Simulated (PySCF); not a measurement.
Gas-phase reaction: 4 AlOCl ⇌ Al₂O + O₃ + 2 AlCl₂

Computed with PySCF and rigid-rotor harmonic-oscillator thermochemistry at 1 bar. Table values come from the NASA 1993 polynomials. After a fit of one offset per element over all species, the range-separated, M06-2X, PBE0/def2-QZVP and CCSD(T)/def2-TZVPP enthalpies, where run, lie to one side of the table for AlOCl (+112 kJ/mol), Al₂O (-34 kJ/mol), O₃ (+19 kJ/mol), AlCl₂ (+44 kJ/mol): a fault of the table's entry, another state or a shared error of the levels is possible; this was not checked at source. † marks an energy on the PBE0/def2-TZVP geometry and frequencies. MP2 freezes the core. Open shells (unrestricted): AlCl₂ (multiplicity 2); the rest are closed-shell singlets. For this reaction the table lies outside the span of B3LYP, CCSD(T), M06-2X, MP2, PBE0, r2SCAN, ωB97M-V, ωB97X-V in their largest bases here; which side is off was not settled. MP2 isn't extrapolated to the basis-set limit. Strong static correlation: O₃. The table's entry may be an old estimate for AlOCl, Al₂O, AlCl₂ (not checked at source).

ωB97X-V/def2-TZVP† gives ΔH°(298 K) = 448.2 kJ.

Problem. What does MP2/def2-SVP† give, and where does the table lie?

Solution. MP2/def2-SVP†: 470.3 kJ. Table: 828.3 kJ.
